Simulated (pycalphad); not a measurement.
CALPHAD calculation (pycalphad, COST 507 light-alloy database (1999)), 1 atm. The database dates from 1999; later assessments differ in places, in temperatures and in the compounds included. Phase fractions are per mole of atoms.

Task: Give the equilibrium state of Mg-0.871Zn-2.155Cu (wt.%) at 690 K.

Result: hcp, fraction 0.975, with 0.90 Zn, 0.06 Cu wt.%; CUMG2, fraction 0.025, with no Zn, 56.7 Cu wt.%.

Task: Give the equilibrium state of Mg-0.871Zn-2.155Cu (wt.%) at 610 K.

Result: hcp, fraction 0.975, with 0.84 Zn, 0.02 Cu wt.%; CUMG2, fraction 0.024, with no Zn, 56.7 Cu wt.%; LAVES_C15, fraction 0.001, with 42.5 Zn, 41.5 Cu wt.%.

Database names, with the compositions (at.%) that they take in these runs: CUMG2: Mg 67 Cu 33; LAVES_C15: Zn 33-36 Mg 33 Cu 30-33. An entry "none" or "no" means that the model of the phase leaves that element out.
